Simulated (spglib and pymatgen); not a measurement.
**Mg3H4O5: one structure**

Mg3H4O5: trigonal, a = 3.0819 Å, b = 3.0819 Å, c = 11.9143 Å, α = 90.00°, β = 90.00°, γ = 120.00°.

Compute d for (3 -2 1) and (0 -1 2) and their interplanar angle.

d(3 -2 1) = 1.005 Å, d(0 -1 2) = 2.436 Å, angle between normals 78.1°; both lie in the zone [-1 -2 -1].

Compute d for (211) and (100) and their interplanar angle.

d(211) = 1.005 Å, d(100) = 2.669 Å, angle between normals 19.7°; both lie in the zone [0 1 -1].

Compute d for (2 2 -1) and (3 -1 2) and their interplanar angle.

d(2 2 -1) = 0.769 Å, d(3 -1 2) = 0.995 Å, angle between normals 50.7°; both lie in the zone [3 -7 -8].

Structure: Materials Project mp-30245, relaxed with DFT. (spglib and pymatgen; tolerance 0.01 Å.)
